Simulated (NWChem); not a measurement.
```csv
,SMILES,formula,geometry optimised at
A,[ZnH][SeH],ZnH2Se,PBE-D3(BJ)/def2-SVP
B,C(#N)CB(F)O,C2H3BFNO,PBE-D3(BJ)/def2-SVP
C,CO[SiH](F)F,CH4F2OSi,PBE-D3(BJ)/def2-SVP
D,[C]([GeH3])(Cl)=C,C2H5ClGe,PBE0/def2-SVP
```

### Question
Rank by dipole moment, lowest first, as NWChem gives it at TPSS/pcseg-1. Flexible species stand in one conformer each, which need not be the lowest.

### Answer
A (1.21 D), D (1.47 D), B (1.89 D), C (2.77 D)
